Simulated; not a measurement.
## SiRu: a form to analyse

A model phase of SiRu is cubic.

Simulated powder pattern, Mo Kα, λ = 0.71073 Å (kinematic, ideal powder, no thermal factors, no anomalous dispersion; the 18 strongest lines at most, above 1 %, up to 2θ = 45°):

```tsv
2θ (°)	I/Imax (%)
14.48	63
16.73	100
23.75	74
27.92	29
29.19	26
33.83	12
36.97	12
37.97	33
41.75	24
44.42	8.6
```

**Question.** What lattice and cell parameters give these lines?

**Answer.** With 1/d² = (h² + k² + l²)/a², the values of sin²θ stand in the ratios 3 : 4 : 8 : 11 : 12 : 16 : 19 : 20 : 24 : 27. Centring F, a = 4.885 Å, b = 4.885 Å, c = 4.885 Å, α = 90.00°, β = 90.00°, γ = 90.00°. Lines: 14.48° (111), 16.73° (200), 23.75° (220), 27.92° (311), 29.19° (222), 33.83° (400), 36.97° (331), 37.97° (420), 41.75° (422), 44.42° (511)+(333). The structure behind the pattern has space group Fm-3m (No. 225); the lines alone need not fix it.

Relaxed structure: PBE, not spin-polarised, no dispersion term. The cell is a decorated prototype, which may or may not be a known phase. Analysis: spglib and pymatgen, 0.01 Å.
